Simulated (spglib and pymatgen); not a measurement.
```cif
data_Er4Si4
_chemical_formula_sum 'Er4 Si4'
_space_group_name_H-M_alt 'Cmcm'
_space_group_IT_number 63
_space_group_name_Hall '-C 2c 2'
_cell_length_a 4.21976
_cell_length_b 10.41393
_cell_length_c 3.78731
_cell_angle_alpha 90.000
_cell_angle_beta 90.000
_cell_angle_gamma 90.000
loop_
_atom_site_label
_atom_site_type_symbol
_atom_site_symmetry_multiplicity
_atom_site_Wyckoff_symbol
_atom_site_fract_x
_atom_site_fract_y
_atom_site_fract_z
_atom_site_occupancy
Er1 Er 4 c 0.00000 0.14074 0.75000 1
Si1 Si 4 c 0.00000 0.57701 0.25000 1
```

Problem. Decompose the zone-centre vibrations into irreducible representations and say which are IR or Raman active.

Solution. Point group mmm, 4 atoms in the primitive cell, 12 modes. Γ = 2Ag + 2B1g + 2B3g + 2B1u + 2B2u + 2B3u. Acoustic: B1u + B2u + B3u. IR active: B1u + B2u + B3u. Raman active: 2Ag + 2B1g + 2B3g. Silent: none. (Labels as in phonopy's character tables, standard setting.)

The structure is the DFT-relaxed one (GGA, GGA+U or r2SCAN) of Materials Project entry mp-378. Worked out with spglib and pymatgen to 0.01 Å.
